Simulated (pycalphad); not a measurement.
An equivalent pycalphad script:

```python
from pycalphad import Database, equilibrium, calculate, variables as v
import numpy as np
db = Database('COST507.tdb')
comps = ['AL', 'TA', 'VA']
phases = ['AL3M_D022', 'AL3TA2_H', 'AL3TA2_L', 'BCC_A2', 'FCC_A1', 'LIQUID', 'SIGMA']
eq = equilibrium(db, comps, phases, {v.X('TA'): 0.643, v.T: np.arange(3050, 499, -100), v.P: 101325, v.N: 1}, output=['HM', 'SM'])
```

CALPHAD calculation (pycalphad, COST 507 light-alloy database (1999)), 1 atm. No gas phase is included, though pure Al would boil below 3050 K. The data set is of 1999 and partly superseded. Phase fractions are per mole of atoms. Diffusion is slow at the low end, where real alloys seldom reach equilibrium.

Results at three of the temperatures:

```
T = 2050.00 K, P = 101325 Pa, N = 1 mol of atoms
G = -154861 J/mol, H = 32383 J/mol, S = 91.34 J/(mol K)  (SER reference)
chemical potentials (J/mol): Al -158760, Ta -152695
phase             fraction      x(Al)      x(Ta)
SIGMA               0.7409     0.3189     0.6811
LIQUID              0.2591     0.4659     0.5341
```

```
T = 650.00 K, P = 101325 Pa, N = 1 mol of atoms
G = -50786 J/mol, H = -15491 J/mol, S = 54.30 J/(mol K)  (SER reference)
chemical potentials (J/mol): Al -62118, Ta -44494
phase             fraction      x(Al)      x(Ta)
SIGMA               1.0000     0.3570     0.6430
```

```
T = 550.00 K, P = 101325 Pa, N = 1 mol of atoms
G = -45577 J/mol, H = -18202 J/mol, S = 49.77 J/(mol K)  (SER reference)
chemical potentials (J/mol): Al -57943, Ta -38711
phase             fraction      x(Al)      x(Ta)
SIGMA               1.0000     0.3570     0.6430
```

Changes of the phase set, refined by bisection:

```json
[
 {"T (K)": "2270.0", "phases above": "liquid", "phases below": "liquid + SIGMA"},
 {"T (K)": "1955.6", "phases above": "liquid + SIGMA", "phases below": "SIGMA"}
]
```

Database names, with the compositions (at.%) that they take in these runs: SIGMA: Ta 64-72 Al 28-36.
